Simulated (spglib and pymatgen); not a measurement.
## FeCl₃ structure problem

```yaml
crystal:
  lattice:
    - [3.75502, 0.00000, 0.00000]
    - [-1.67361, 7.40487, 0.00000]
    - [-0.63285, -0.94162, 8.80454]
  atoms:
    - { symbol: Fe, position: [0.41730, 0.49330, 0.14090] }
    - { symbol: Fe, position: [0.61490, 0.78950, 0.66060] }
    - { symbol: Cl, position: [0.17830, 0.23150, 0.20490] }
    - { symbol: Cl, position: [0.67530, 0.99340, 0.50980] }
    - { symbol: Cl, position: [0.01190, 0.67190, 0.21450] }
    - { symbol: Cl, position: [0.42700, 0.45790, 0.89980] }
    - { symbol: Cl, position: [0.16310, 0.84730, 0.81480] }
    - { symbol: Cl, position: [0.53090, 0.52400, 0.53680] }
```

Task: Compute the reciprocal basis b1, b2, b3 (a_i·b_j = 2π δ_ij).

Result: rows in 1/Å:
```
1.6733  0.3782  0.1607
0.0000  0.8485  0.0907
0.0000  0.0000  0.7136
```

Zone volume 1.013 Å⁻³.

Task: Reduce the Γ-centred 10×6×4 Monkhorst–Pack mesh by symmetry and time reversal: how many points are left?

Result: 124 of 240.

The structure is the DFT-relaxed one (GGA, GGA+U or r2SCAN) of Materials Project entry mp-676241. Worked out with spglib and pymatgen to 0.01 Å.
